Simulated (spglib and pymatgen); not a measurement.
## Ce5(C2Br)3 in C2/m

```cif
data_C24Br12Ce20
_chemical_formula_sum 'Ce20 C24 Br12'
_space_group_name_H-M_alt 'C2/m'
_space_group_IT_number 12
_space_group_name_Hall '-C 2y'
_cell_length_a 22.26719
_cell_length_b 3.78105
_cell_length_c 16.35390
_cell_angle_alpha 90.000
_cell_angle_beta 123.706
_cell_angle_gamma 90.000
loop_
_space_group_symop_operation_xyz
  'x, y, z'
  '-x, -y, -z'
  '-x, y, -z'
  'x, -y, z'
  'x+1/2, y+1/2, z'
  '-x+1/2, -y+1/2, -z'
  '-x+1/2, y+1/2, -z'
  'x+1/2, -y+1/2, z'
loop_
_atom_site_label
_atom_site_type_symbol
_atom_site_symmetry_multiplicity
_atom_site_Wyckoff_symbol
_atom_site_fract_x
_atom_site_fract_y
_atom_site_fract_z
_atom_site_occupancy
Ce1 Ce 4 i 0.16990 0.00000 0.37890 1
Ce2 Ce 4 i 0.16660 0.00000 0.60090 1
Ce3 Ce 4 i 0.49810 0.00000 0.10330 1
Ce4 Ce 4 i 0.16120 0.00000 0.14630 1
Ce5 Ce 4 i 0.00030 0.50000 0.39500 1
C1 C 4 i 0.37160 0.00000 0.53320 1
C2 C 4 i 0.12690 0.50000 0.22640 1
C3 C 4 i 0.03700 0.00000 0.03230 1
C4 C 4 i 0.29970 0.00000 0.48400 1
C5 C 4 i 0.19900 0.50000 0.28600 1
C6 C 4 i 0.03680 0.00000 0.52450 1
Br1 Br 4 i 0.33060 0.00000 0.24970 1
Br2 Br 4 i 0.16910 0.50000 0.00930 1
Br3 Br 4 i 0.01490 0.00000 0.76080 1
```

Do the factor-group analysis of the Γ-point phonons.

Point group 2/m, 28 atoms in the primitive cell, 84 modes. Γ = 28Ag + 14Bg + 14Au + 28Bu. Acoustic: Au + 2Bu. IR active: 13Au + 26Bu. Raman active: 28Ag + 14Bg. Silent: none. (Labels as in phonopy's character tables, standard setting.)

Structure: Materials Project mp-1193043, relaxed with DFT. Analysis: spglib and pymatgen, 0.01 Å.
